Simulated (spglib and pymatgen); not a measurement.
# Sr2NbN3: one structure

```yaml
crystal:
  lattice:
    - [3.02769, -5.63081, 0.00000]
    - [3.02769, 5.63081, 0.00000]
    - [-0.58905, 0.00000, 12.59735]
  atoms:
    - { symbol: Sr, position: [0.38702, 0.15580, 0.07739] }
    - { symbol: Sr, position: [0.61298, 0.84420, 0.92261] }
    - { symbol: Sr, position: [0.84420, 0.61298, 0.42261] }
    - { symbol: Sr, position: [0.15580, 0.38702, 0.57739] }
    - { symbol: Sr, position: [0.94171, 0.53787, 0.85805] }
    - { symbol: Sr, position: [0.05829, 0.46213, 0.14195] }
    - { symbol: Sr, position: [0.46213, 0.05829, 0.64195] }
    - { symbol: Sr, position: [0.53787, 0.94171, 0.35805] }
    - { symbol: Nb, position: [0.76895, 0.76621, 0.66325] }
    - { symbol: Nb, position: [0.23105, 0.23379, 0.33675] }
    - { symbol: Nb, position: [0.23379, 0.23105, 0.83675] }
    - { symbol: Nb, position: [0.76621, 0.76895, 0.16325] }
    - { symbol: N, position: [0.50452, 0.49548, 0.75000] }
    - { symbol: N, position: [0.49548, 0.50452, 0.25000] }
    - { symbol: N, position: [0.90971, 0.09029, 0.75000] }
    - { symbol: N, position: [0.09029, 0.90971, 0.25000] }
    - { symbol: N, position: [0.32499, 0.00017, 0.87591] }
    - { symbol: N, position: [0.67501, 0.99983, 0.12409] }
    - { symbol: N, position: [0.99983, 0.67501, 0.62409] }
    - { symbol: N, position: [0.00017, 0.32499, 0.37591] }
    - { symbol: N, position: [0.61384, 0.80056, 0.54003] }
    - { symbol: N, position: [0.38616, 0.19944, 0.45997] }
    - { symbol: N, position: [0.19944, 0.38616, 0.95997] }
    - { symbol: N, position: [0.80056, 0.61384, 0.04003] }
```

Task: Give the reciprocal lattice vectors (with 2π) and the volume of the Brillouin zone.

Result: rows in 1/Å:
```
 1.0376  -0.5579   0.0485
 1.0376   0.5579   0.0485
 0.0000   0.0000   0.4988
```

Zone volume 0.5775 Å⁻³.

Task: Reduce the Γ-centred 8×8×4 Monkhorst–Pack mesh by symmetry and time reversal: how many points are left?

Result: 78 of 256.

Coordinates from mp-17701 of the Materials Project (computed, not measured). Worked out with spglib and pymatgen to 0.01 Å.
